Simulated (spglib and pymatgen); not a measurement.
KVOF3 structure problem

```
KVOF3
1.0
    6.93825    -3.84990     0.00000
    6.93825     3.84990     0.00000
   -1.87801     0.00000     7.11923
K V O F
4 4 4 12
Direct
  0.10770   0.10770   0.76810
  0.89230   0.89230   0.23190
  0.35780   0.35780   0.14840
  0.64220   0.64220   0.85160
  0.39940   0.89210   0.31790
  0.60060   0.10790   0.68210
  0.89210   0.39940   0.31790
  0.10790   0.60060   0.68210
  0.73860   0.31260   0.28090
  0.26140   0.68740   0.71910
  0.31260   0.73860   0.28090
  0.68740   0.26140   0.71910
  0.13980   0.13980   0.37670
  0.86020   0.86020   0.62330
  0.68570   0.68570   0.27340
  0.31430   0.31430   0.72660
  0.90600   0.47630   0.59630
  0.09400   0.52370   0.40370
  0.47630   0.90600   0.59630
  0.52370   0.09400   0.40370
  0.96430   0.36560   0.07730
  0.03570   0.63440   0.92270
  0.36560   0.96430   0.07730
  0.63440   0.03570   0.92270
```

Q: Give the reciprocal lattice vectors (with 2π) and the volume of the Brillouin zone.

A: rows in 1/Å:
```
 0.4528  -0.8160   0.1194
 0.4528   0.8160   0.1194
 0.0000   0.0000   0.8826
```

Zone volume 0.6522 Å⁻³.

Q: Reduce the Γ-centred 7×7×6 Monkhorst–Pack mesh by symmetry and time reversal: how many points are left?

A: 88 of 294.

The structure is the DFT-relaxed one (GGA, GGA+U or r2SCAN) of Materials Project entry mp-1192089. Analysis: spglib and pymatgen, 0.01 Å.
